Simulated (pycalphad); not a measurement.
All values are pycalphad results on the COST 507 light-alloy database (1999) (1 atm), not direct measurements. The data set is of 1999 and partly superseded. The system is extrapolated from its subsystems; higher-order compounds may be missing.

How does the equilibrium phase assembly of Al-2.371Cu-5.357Fe (wt.%) change on cooling from 1850 K to 500 K?


```tsv
T (K)	phases above	phases below
1072.7	LIQUID	AL13FE4 + LIQUID
920.6	AL13FE4 + LIQUID	AL13FE4 + FCC_A1 + LIQUID
866.8	AL13FE4 + FCC_A1 + LIQUID	AL13FE4 + FCC_A1
737.8	AL13FE4 + FCC_A1	AL13FE4 + ALCU_THETA + FCC_A1
```
Changes were sought between steps of 25 K, so a narrower field can be missed.

Database names, with the compositions (at.%) that they take in these runs: AL13FE4: Al 76 Fe 24; ALCU_THETA: Al 67 Cu 32. FCC_A1 is fcc.
